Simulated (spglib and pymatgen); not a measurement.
Input:

```cif
data_H12F8N4Sn2
_chemical_formula_sum 'Sn2 H12 N4 F8'
_space_group_name_H-M_alt 'P 1'
_space_group_IT_number 1
_cell_length_a 5.24624
_cell_length_b 6.38353
_cell_length_c 8.46290
_cell_angle_alpha 90.000
_cell_angle_beta 113.730
_cell_angle_gamma 90.000
loop_
_space_group_symop_operation_xyz
  'x, y, z'
loop_
_atom_site_label
_atom_site_type_symbol
_atom_site_fract_x
_atom_site_fract_y
_atom_site_fract_z
_atom_site_occupancy
Sn1 Sn 0.00000 0.50000 0.50000 1
Sn2 Sn 0.00000 0.00000 0.00000 1
H1 H 0.53858 0.26482 0.42825 1
H2 H 0.46142 0.73518 0.57175 1
H3 H 0.46142 0.76482 0.07175 1
H4 H 0.53858 0.23518 0.92825 1
H5 H 0.81598 0.12293 0.54496 1
H6 H 0.18402 0.87707 0.45504 1
H7 H 0.18402 0.62293 0.95504 1
H8 H 0.81598 0.37707 0.04496 1
H9 H 0.72807 0.15085 0.33123 1
H10 H 0.27193 0.84915 0.66877 1
H11 H 0.27193 0.65085 0.16877 1
H12 H 0.72807 0.34915 0.83123 1
N1 N 0.73660 0.22407 0.44150 1
N2 N 0.26340 0.77593 0.55850 1
N3 N 0.26340 0.72407 0.05850 1
N4 N 0.73660 0.27593 0.94150 1
F1 F 0.66316 0.68732 0.42431 1
F2 F 0.33684 0.31268 0.57569 1
F3 F 0.33684 0.18732 0.07569 1
F4 F 0.66316 0.81268 0.92431 1
F5 F 0.00856 0.49869 0.74099 1
F6 F 0.99144 0.50131 0.25901 1
F7 F 0.99144 0.99869 0.75901 1
F8 F 0.00856 0.00131 0.24099 1
```

**Question.** Reduce this cell to its standard setting and name the space group.

**Answer.** Monoclinic, point group 2/m, Pearson symbol mP26; the primitive cell holds 26 atoms. Sites, in one of the equivalent choices of origin:

Space group P2₁/c (No. 14); a = 5.2462 Å, b = 6.3835 Å, c = 8.4629 Å, α = 90.00°, β = 113.73°, γ = 90.00°

```
atom  site  symmetry       x       y       z
----  ----  --------  ------  ------  ------
Sn      2a        -1  0.0000  0.0000  0.0000
H       4e         1  0.5386  0.2648  0.4282
H       4e         1  0.8160  0.3771  0.0450
H       4e         1  0.2719  0.6509  0.1688
N       4e         1  0.2634  0.7241  0.0585
F       4e         1  0.3368  0.1873  0.0757
F       4e         1  0.0086  0.0013  0.2410
```

The structure is the DFT-relaxed one (GGA, GGA+U or r2SCAN) of Materials Project entry mp-863000. (spglib and pymatgen; tolerance 0.01 Å.)
